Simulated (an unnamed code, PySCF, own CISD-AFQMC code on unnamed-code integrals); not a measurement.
H3AlB, SMILES `[BH2][AlH-]` (triplet; the order of the spin states depends on the level) (charge -1, multiplicity 3). This triplet lies 0.14 eV above the relaxed singlet at the level B3LYP-D3(BJ)/def2-TZVPD (PySCF); other levels give the other order.

Cartesian coordinates (Å):
```xyz
5

B     -0.7968    -0.0956     0.0321
Al     1.2111    -0.5645     0.1377
H     -1.6878    -0.8842     0.2371
H     -1.1476     1.0287    -0.2560
H      2.4211     0.5156    -0.1509
```
Charge -1, spin multiplicity 3.

Frozen-core correlation energies in aug-cc-pVDZ at a geometry from B3LYP-D3(BJ)/def2-TZVPD, on an HF energy of -268.28471 Ha (<S^2> = 2.01). Wave-function levels are from the unnamed code, the walk from an own CISD-AFQMC code on the unnamed code integrals (time step 0.005/Ha, trial state from CCSD amplitudes, largest double 0.03).

```
level     correlation energy (mHa)
--------  ------------------------
MP2                         -157.0
CCSD                        -193.1
CCSD(T)                     -199.8
CCSDT(Q)                    -201.6
```

Q: What correlation energy does phaseless AFQMC give, and where does it lie among these levels?

A: -201.1 ± 0.2 mHa (one standard error). AFQMC minus each level: MP2 -44.1 mHa, CCSD -8.0 mHa, CCSD(T) -1.3 mHa, CCSDT(Q) +0.5 mHa.
